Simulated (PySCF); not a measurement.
Gas-phase reaction: Ge3H8 + 3 SiH3 + H → 3 H3SiGeH3

Method: PySCF energies plus ideal-gas RRHO corrections (1 bar). † marks an energy on the PBE0/def2-TZVP geometry and frequencies; other levels use their own. Open shells (unrestricted): SiH3 (multiplicity 2), H (multiplicity 2); the rest are closed-shell singlets. Ge: all electrons, no relativistic terms.

BLYP/def2-TZVP† gives ΔH°(298 K) = -641 kJ.

Problem. What do M06-2X/def2-TZVP†, PBE0/def2-TZVP, r2SCAN/def2-TZVP† give?

Solution. M06-2X/def2-TZVP†: -649 kJ; PBE0/def2-TZVP: -654 kJ; r2SCAN/def2-TZVP†: -644 kJ. For scale, ΔH°(298 K) is -641 kJ at this level, -692 kJ at ωB97M-V/def2-TZVP†, and runs from -738 to -504 kJ over the 18 levels computed.
